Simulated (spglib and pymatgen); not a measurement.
This cell was written in a non-standard basis with a shifted origin.

```yaml
crystal:
  lattice:
    - [0.47189, 4.96965, 0.55480]
    - [-6.54064, 0.93106, -2.77681]
    - [1.97562, -5.56843, 2.72702]
  atoms:
    - { symbol: Cu, position: [0.35971, 0.99412, 0.74770] }
    - { symbol: Cu, position: [0.85971, 0.99412, 0.74770] }
    - { symbol: Sn, position: [0.10971, 0.32746, 0.74770] }
    - { symbol: Sn, position: [0.60971, 0.66079, 0.74770] }
```

### Question
Reduce this cell to its standard setting and name the space group.

### Answer
Hexagonal, point group 6/mmm, Pearson symbol hP4, NiAs type structure; the primitive cell holds 4 atoms. Sites, in one of the equivalent choices of origin:

Space group P6₃/mmc (No. 194); a = 4.138 Å, b = 4.138 Å, c = 5.023 Å, α = 90.00°, β = 90.00°, γ = 120.00°

```json
[
 {"atom": "Cu", "site": "2a", "symmetry": "-3m.", "x": "0.0000", "y": "0.0000", "z": "0.0000"},
 {"atom": "Sn", "site": "2c", "symmetry": "-6m2", "x": "0.3333", "y": "0.6667", "z": "0.2500"}
]
```

Structure: Materials Project mp-10598, relaxed with DFT. (spglib and pymatgen; tolerance 0.01 Å.)
